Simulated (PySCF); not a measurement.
Gas-phase reaction: SnH3Cl + SnHCl → SnH2 + SnH2Cl2

Energies from PySCF (xtb for GFN2), thermal terms from the rigid-rotor harmonic-oscillator model, ideal gas at 1 bar. † marks an energy on the PBE0/def2-TZVP geometry and frequencies; other levels use their own. MP2 and CCSD(T) freeze the core. All species are closed-shell singlets. B3LYP is the form with VWN-RPA correlation. Sn: scalar-relativistic def2 core potential, no spin-orbit coupling. SnH3Cl, SnHCl, SnH2, SnH2Cl2: computed as isolated molecules; such fragments, hydroxides, amides, oligomers or adducts are transient or little studied in the gas. MP2 isn't extrapolated to the basis-set limit; its ΔH°(298 K) is 42.4 kJ in def2-SVP and 51.8 kJ in def2-TZVPP. CCSD(T) isn't extrapolated to the basis-set limit; its ΔH°(298 K) is 41.6 kJ in def2-SVP and 48.4 kJ in def2-TZVPP. The harmonic model lacks anharmonicity and excited electronic states, which grow with temperature; levels with a mode under 35 cm⁻¹ are left out. Soft modes under 120 cm⁻¹ make the harmonic entropy rough for SnH2Cl2.

```json
[
 {"level": "B3LYP/def2-TZVP†", "ΔE electronic, kJ": "58", "ΔH°(298 K), kJ": "56", "ΔS°(298 K), J/K": "-6", "ΔG°(1000 K), kJ": "60"},
 {"level": "BLYP/def2-TZVP†", "ΔE electronic, kJ": "61", "ΔH°(298 K), kJ": "58", "ΔS°(298 K), J/K": "-6", "ΔG°(1000 K), kJ": "63"},
 {"level": "CCSD(T)/def2-SVP†", "ΔE electronic, kJ": "44", "ΔH°(298 K), kJ": "42", "ΔS°(298 K), J/K": "-6", "ΔG°(1000 K), kJ": "46"},
 {"level": "CCSD(T)/def2-TZVPP†", "ΔE electronic, kJ": "51", "ΔH°(298 K), kJ": "48", "ΔS°(298 K), J/K": "-6", "ΔG°(1000 K), kJ": "53"},
 {"level": "GFN2-xTB", "ΔE electronic, kJ": "72", "ΔH°(298 K), kJ": "68", "ΔS°(298 K), J/K": "-3", "ΔG°(1000 K), kJ": "70"},
 {"level": "MP2/def2-SVP†", "ΔE electronic, kJ": "45", "ΔH°(298 K), kJ": "42", "ΔS°(298 K), J/K": "-6", "ΔG°(1000 K), kJ": "47"},
 {"level": "MP2/def2-TZVPP†", "ΔE electronic, kJ": "54", "ΔH°(298 K), kJ": "52", "ΔS°(298 K), J/K": "-6", "ΔG°(1000 K), kJ": "56"},
 {"level": "PBE/def2-SVP", "ΔE electronic, kJ": "56", "ΔH°(298 K), kJ": "53", "ΔS°(298 K), J/K": "-5", "ΔG°(1000 K), kJ": "58"},
 {"level": "PBE/def2-TZVP†", "ΔE electronic, kJ": "59", "ΔH°(298 K), kJ": "56", "ΔS°(298 K), J/K": "-6", "ΔG°(1000 K), kJ": "61"},
 {"level": "r2SCAN/def2-TZVP†", "ΔE electronic, kJ": "57", "ΔH°(298 K), kJ": "54", "ΔS°(298 K), J/K": "-6", "ΔG°(1000 K), kJ": "59"}
]
```
ΔH° is lowest at CCSD(T)/def2-SVP† and highest at GFN2-xTB. No reference value is set beside these.
